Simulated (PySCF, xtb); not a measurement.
(2R)-2-fluorobutan-1-ol (C4H9FO), SMILES CC[C@@H](F)CO.

GFN2-xTB (xtb) at its own geometry gives an orbital gap of 11.44 eV and a dipole moment of 1.87 D.

Geometry optimised at ωB97X-D3(BJ)/def2-SVP. Other conformers were not sampled.

**Question.** What does PBE/def2-TZVP (PySCF) give? (Estimate from the structure and the level; the computed values follow.)

**Answer.** gap 6.31 eV (levels -6.42 and -0.12 eV), dipole 1.44 D.
